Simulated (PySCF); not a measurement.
Gas-phase reaction: 2 BF2OH + 4 O = BF(OH)2 + BO + 3 FO

Energies from PySCF, thermal terms from the rigid-rotor harmonic-oscillator model, ideal gas at 1 bar. † marks an energy on the PBE0/def2-TZVP geometry and frequencies; other levels use their own. CCSD(T) freezes the core. 6-31G* has spherical d functions here. Open shells (unrestricted): O (multiplicity 3), BO (multiplicity 2), FO (multiplicity 2); the rest are closed-shell singlets. Spin-orbit splitting is ignored; it lowers the true energy and changes the entropy of O, FO. B3LYP is the form with VWN-RPA correlation. BF2OH, BF(OH)2: computed as isolated molecules; such fragments, hydroxides, amides, oligomers or adducts are transient or little studied in the gas. CCSD(T) isn't extrapolated to the basis-set limit.

B3LYP/6-31G* gives ΔH°(298 K) = 434 kJ.

What do CCSD(T)/def2-SVP†, B3LYP/def2-TZVP†, ωB97X-V/def2-TZVP† give?

CCSD(T)/def2-SVP†: 599 kJ; B3LYP/def2-TZVP†: 438 kJ; ωB97X-V/def2-TZVP†: 443 kJ. For scale, ΔH°(298 K) is 434 kJ at this level, 468 kJ at ωB97M-V/def2-TZVP†, and runs from -836 to 1170 kJ over the 20 levels computed († marks an energy on the PBE0/def2-TZVP geometry).
